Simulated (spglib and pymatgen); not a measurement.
Film: CaV2O5, Pmmn, origin choice 1 (No. 59), a = 3.5729 Å, b = 11.3332 Å, c = 4.9577 Å, α = β = γ = 90.00°.

Substrate: Pt, Fm-3m (No. 225), a = b = c = 3.9432 Å, α = β = γ = 90.00°; face (111).

### Question
How well do low-index faces of CaV2O5 match Pt (111)? Give a small common cell within about 3 % in length and 1 % in angle.

### Answer
Several could match; the one computed here: lattice matching after Zur and McGill, cells up to 250 Å², about 3 % in length and 1 % in angle, strain as put on the film; geometry alone, chemistry at the interface ignored.

```json
[
 {"film face": "(100)", "film meshes": "1", "substrate meshes": "8", "area (Å²)": "53.9", "side 1 (Å)": "4.83", "side 2 (Å)": "11.15", "angle (°)": "90.0", "strain 1 (%)": "-2.6", "strain 2 (%)": "-1.6"},
 {"film face": "(010)", "film meshes": "4", "substrate meshes": "10", "area (Å²)": "67.3", "side 1 (Å)": "4.83", "side 2 (Å)": "13.94", "angle (°)": "90.0", "strain 1 (%)": "-2.6", "strain 2 (%)": "-2.5"},
 {"film face": "(001)", "film meshes": "4", "substrate meshes": "24", "area (Å²)": "161.6", "side 1 (Å)": "11.15", "side 2 (Å)": "14.49", "angle (°)": "90.0", "strain 1 (%)": "-1.6", "strain 2 (%)": "+1.4"},
 {"film face": "(110)", "film meshes": "3", "substrate meshes": "26", "area (Å²)": "175.0", "side 1 (Å)": "4.83", "side 2 (Å)": "36.25", "angle (°)": "90.0", "strain 1 (%)": "-2.6", "strain 2 (%)": "+1.7"}
]
```

Pt: Structure: Materials Project mp-126, relaxed with DFT.

The structure is the DFT-relaxed one (GGA, GGA+U or r2SCAN) of Materials Project entry mp-19305. (spglib and pymatgen; tolerance 0.01 Å.)
